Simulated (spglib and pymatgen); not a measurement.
Simulated powder pattern, Fe Kα, λ = 1.93735 Å (kinematic, ideal powder, no thermal factors, no anomalous dispersion; the 14 strongest lines at most, above 1 %, up to 2θ = 90°):

```json
[
 {"2θ (°)": "12.55", "I/Imax (%)": "100"},
 {"2θ (°)": "31.17", "I/Imax (%)": "19"},
 {"2θ (°)": "31.66", "I/Imax (%)": "8.5"},
 {"2θ (°)": "38.27", "I/Imax (%)": "15"},
 {"2θ (°)": "38.37", "I/Imax (%)": "12"},
 {"2θ (°)": "43.06", "I/Imax (%)": "29"},
 {"2θ (°)": "44.94", "I/Imax (%)": "29"},
 {"2θ (°)": "46.93", "I/Imax (%)": "53"},
 {"2θ (°)": "48.35", "I/Imax (%)": "8.4"},
 {"2θ (°)": "54.03", "I/Imax (%)": "17"},
 {"2θ (°)": "58.80", "I/Imax (%)": "12"},
 {"2θ (°)": "60.17", "I/Imax (%)": "13"},
 {"2θ (°)": "64.63", "I/Imax (%)": "9.2"},
 {"2θ (°)": "76.94", "I/Imax (%)": "13"}
]
```

Which structure gives this pattern?
A) TbMgNi, Cmcm (No. 63), a = 3.6242 Å, b = 17.7291 Å, c = 3.9468 Å, α = β = γ = 90.00°
B) TbMgCo4, F-43m (No. 216), a = b = c = 7.0089 Å, α = β = γ = 90.00°
C) TbMgSn, I4/mmm (No. 139), a = b = 4.3970 Å, c = 15.9032 Å, α = β = γ = 90.00°
D) Tb2ZnNi2, Immm (No. 71), a = 4.2348 Å, b = 5.3179 Å, c = 8.0696 Å, α = β = γ = 90.00°

A, TbMgNi, Cmcm (No. 63), a = 3.6242 Å, b = 17.7291 Å, c = 3.9468 Å, α = β = γ = 90.00°

Other candidates: TbMgCo4, DFT-relaxed, Materials Project mp-1070837; TbMgSn, DFT-relaxed, Materials Project mp-1071468; Tb2ZnNi2, DFT-relaxed, Materials Project mp-13535.

Coordinates from mp-1077298 of the Materials Project (computed, not measured). (spglib and pymatgen; tolerance 0.01 Å.)
